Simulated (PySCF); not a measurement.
trifluoroiodomethane (CF₃I), singlet, at a GFN2-xTB geometry (all electrons, no relativity); B3LYP/STO-3G run with PySCF.

Here is a job for PySCF.
```python
from pyscf import gto, scf, dft

mol = gto.M(
    atom='''
F    -1.665358    1.188752   -0.236408
C    -1.182197   -0.023551   -0.030908
F    -1.667417   -0.476626    1.111300
F    -1.605462   -0.810502   -1.004000
I     0.972402    0.019372    0.025423
''',
    basis='sto-3g',
    charge=0,
    spin=0,
    verbose=4,
)

mf = dft.RKS(mol)
mf.xc = 'b3lyp'
mf.kernel()
```

Task: Predict the main parts of the log of this PySCF run.

Result: 
```
PySCF version 2.14.0

[INPUT] verbose = 4
[INPUT] num. atoms = 5
[INPUT] num. electrons = 86
[INPUT] charge = 0
[INPUT] spin (= nelec alpha-beta = 2S) = 0
[INPUT] symmetry False subgroup None
[INPUT] Mole.unit = angstrom
[INPUT] Symbol           X                Y                Z      unit          X                Y                Z       unit  Magmom
[INPUT]  1 F     -1.665358000000   1.188752000000  -0.236408000000 AA   -3.147070519353   2.246415710029  -0.446746373656 Bohr   0.0
[INPUT]  2 C     -1.182197000000  -0.023551000000  -0.030908000000 AA   -2.234028555282  -0.044504939960  -0.058407655058 Bohr   0.0
[INPUT]  3 F     -1.667417000000  -0.476626000000   1.111300000000 AA   -3.150961465444  -0.900692603847   2.100052642229 Bohr   0.0
[INPUT]  4 F     -1.605462000000  -0.810502000000  -1.004000000000 AA   -3.033883483396  -1.531626803412  -1.897285029063 Bohr   0.0
[INPUT]  5 I      0.972402000000   0.019372000000   0.025423000000 AA    1.837573462979   0.036607774485   0.048042507265 Bohr   0.0

nuclear repulsion = 464.344934414998
number of shells = 23
number of NR pGTOs = 141
number of NR cGTOs = 47
basis = sto-3g
ecp = {}

******** <class 'pyscf.dft.rks.RKS'> ********
method = RKS
initial guess = minao
damping factor = 0
level_shift factor = 0
DIIS = <class 'pyscf.scf.diis.CDIIS'>
diis_start_cycle = 1
diis_space = 8
diis_damp = 0
SCF conv_tol = 1e-09
SCF conv_tol_grad = None
SCF max_cycles = 50
direct_scf = True
direct_scf_tol = 1e-13
XC library pyscf.dft.libxc version 7.1.2
    S. Lehtola, C. Steigemann, M. J. T. Oliveira, and M. A. L. Marques,  SoftwareX 7, 1–5 (2018)
XC functionals = b3lyp
    P. J. Stephens, F. J. Devlin, C. F. Chabalowski, and M. J. Frisch,  J. Phys. Chem. 98, 11623 (1994)
radial grids:
    Treutler-Ahlrichs [JCP 102, 346 (1995); DOI:10.1063/1.469408] (M4) radial grids

becke partition: Becke, JCP 88, 2547 (1988); DOI:10.1063/1.454033
pruning grids: <function nwchem_prune>
grids dens level: 3
symmetrized grids: False
atomic radii adjust function: <function treutler_atomic_radii_adjust>
small_rho_cutoff = 0
Set gradient conv threshold to 3.16228e-05
Initial guess from minao.
tot grids = 78864
init E= -7164.70551289309
  HOMO = -0.588844068213664  LUMO = -0.22775773238108  gap/eV = 9.82566
cycle= 1 E= -7185.3791057334  delta_E= -20.7  |g|= 0.817  |ddm|=  3.1
  HOMO = -0.155431055404918  LUMO = -0.0144311011289746  gap/eV = 3.83680
cycle= 2 E= -7185.28407369183  delta_E= 0.095  |g|= 1.01  |ddm|= 2.68
  HOMO = -0.177199663597551  LUMO = 0.0883430049677854  gap/eV = 7.22578
cycle= 3 E= -7185.61786583717  delta_E= -0.334  |g|= 0.0125  |ddm|= 1.58
  HOMO = -0.179882043935854  LUMO = 0.0870032757743582  gap/eV = 7.26232
cycle= 4 E= -7185.61795144574  delta_E= -8.56e-05  |g|= 0.00624  |ddm|= 0.0634
  HOMO = -0.181726440207985  LUMO = 0.087362725986493  gap/eV = 7.32229
cycle= 5 E= -7185.61798112199  delta_E= -2.97e-05  |g|= 0.000602  |ddm|= 0.0236
  HOMO = -0.181532402221092  LUMO = 0.087407954211037  gap/eV = 7.31824
cycle= 6 E= -7185.61798131105  delta_E= -1.89e-07  |g|= 2.4e-05  |ddm|= 0.00152
  HOMO = -0.181534008586963  LUMO = 0.0874031310628614  gap/eV = 7.31815
cycle= 7 E= -7185.61798131131  delta_E= -2.6e-10  |g|= 2.33e-06  |ddm|= 5.49e-05
  HOMO = -0.18153391835608  LUMO = 0.0874037263223633  gap/eV = 7.31817
Extra cycle  E= -7185.61798131132  delta_E= -7.28e-12  |g|= 2.5e-06  |ddm|= 6.46e-06
converged SCF energy = -7185.61798131132
```
